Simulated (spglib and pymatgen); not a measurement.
# Nb5Te4 structure problem

A powder of Nb5Te4 is tetragonal.

Simulated powder pattern, Cu Kα, λ = 1.54184 Å (kinematic, ideal powder, no thermal factors, no anomalous dispersion; the 18 strongest lines at most, above 1 %, up to 2θ = 90°):

```tsv
2θ (°)	I/Imax (%)
12.02	19
24.17	20
30.85	64
35.45	100
36.61	21
38.67	61
39.57	19
43.37	57
49.22	23
50.26	15
51.15	13
55.84	12
63.13	12
64.28	27
70.59	26
75.84	20
77.60	9.4
83.97	11
```

Question: Index the lines and give the lattice centring and cell parameters.

Answer: Centring I, a = 10.4137 Å, b = 10.4137 Å, c = 3.7025 Å, α = 90.00°, β = 90.00°, γ = 90.00°. Lines: 12.02° (110), 24.17° (220), 30.85° (211)+(121), 35.45° (301), 36.61° (330), 38.67° (420)+(240), 39.57° (231)+(321), 43.37° (141)+(411), 49.22° (002), 50.26° (341)+(501), 51.15° (350)+(530), 55.84° (260)+(620), 63.13° (170)+(550), 64.28° (422)+(242), 70.59° (721)+(271), 75.84° (561)+(651), 77.60° (262)+(622), 83.97° (172)+(552). The structure behind the pattern has space group I4/m (No. 87); the lines alone need not fix it.

The structure is the DFT-relaxed one (GGA, GGA+U or r2SCAN) of Materials Project entry mp-30797. Analysis: spglib and pymatgen, 0.01 Å.
